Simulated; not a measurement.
# CoSn: one structure

CoSn: cubic, a = 3.1610 Å, b = 3.1610 Å, c = 3.1610 Å, α = 90.00°, β = 90.00°, γ = 90.00°.

Q: Compute d for (1 -1 3) and (201) and their interplanar angle.

A: d(1 -1 3) = 0.953 Å, d(201) = 1.414 Å, angle between normals 47.6°; both lie in the zone [-1 5 2].

Q: Compute d for (-1 -1 3) and (2 3 -1) and their interplanar angle.

A: d(-1 -1 3) = 0.953 Å, d(2 3 -1) = 0.845 Å, angle between normals 130.1°; both lie in the zone [-8 5 -1].

Q: Give the spacings of the planes (2 1 -2) and (-1 1 3) and the angle between them.

A: d(2 1 -2) = 1.054 Å, d(-1 1 3) = 0.953 Å, angle between normals 134.7°; both lie in the zone [5 -4 3].

Cell and atoms are relaxed ones (PBE, magnetic, in a state not proven the lowest, no dispersion term). This is a model phase: the elements were set into a structure type, and it need not exist. Analysis: spglib and pymatgen, 0.01 Å.
